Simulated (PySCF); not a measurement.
Gas-phase reaction: SiH4 + SiH2 ⇌ 2 SiH3

Computed with PySCF (xtb for GFN2) and rigid-rotor harmonic-oscillator thermochemistry at 1 bar. 'Table' is the NASA 1993 thermochemical table (part measured, part estimated). After a fit of one offset per element over all species, the range-separated, M06-2X, PBE0/def2-QZVP and CCSD(T)/def2-TZVPP enthalpies, where run, lie to one side of the table for SiH3 (-20 kJ/mol): a fault of the table's entry, another state or a shared error of the levels is possible; this was not checked at source. † marks an energy on the PBE0/def2-TZVP geometry and frequencies; other levels use their own. MP2 freezes the core. 6-31G* has spherical d functions here. Open shells (unrestricted): SiH3 (multiplicity 2); the rest are closed-shell singlets. GFN2 has no spin-polarisation term. B3LYP is the form with VWN-RPA correlation. For this reaction the table lies outside the span of B3LYP, CCSD(T), M06-2X, MP2, PBE0, r2SCAN, ωB97M-V, ωB97X-V in their largest bases here; which side is off was not settled. MP2 isn't extrapolated to the basis-set limit; its ΔH°(298 K) is 68.2 kJ in def2-SVP and 77.0 kJ in def2-TZVPP. The harmonic model lacks anharmonicity and excited electronic states, which grow with temperature; levels with a mode under 35 cm⁻¹ are left out. The table's entry may be an old estimate for SiH2, SiH3 (not checked at source).

```
level            ΔH°(298 K), kJ  minus table  ΔG°(2500 K), kJ
---------------  --------------  -----------  ---------------
table                     139.1            -             98.4
B3LYP/6-31G*               83.8        -55.3             24.8
GFN2-xTB                  141.0          1.9             71.5
HF/6-31G*                  32.5       -106.6            -25.7
HF/def2-TZVP†              25.7       -113.4            -33.3
MP2/def2-TZVPP†            77.0        -62.1             18.0
PBE/def2-TZVP†             68.3        -70.8              9.3
PBE0/def2-TZVP             64.1        -75.0              5.1
```
